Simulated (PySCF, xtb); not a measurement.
C2H3ClO2Si, SMILES Cl[SiH]1OC=CO1.

GFN2-xTB (xtb) at its own geometry gives an orbital gap of 4.78 eV and a dipole moment of 2.22 D.

Geometry optimised at B3LYP-D3(BJ)/def2-SVP. The structure was generated by enumeration, and PubChem lists no compound with its InChIKey, so it may never have been made.

Problem. What does PBE0/def2-TZVP (PySCF) give? (An estimate is asked for; the answer gives what the named calculation found.)

Solution. gap 6.71 eV (levels -6.57 and 0.14 eV), dipole 1.09 D.
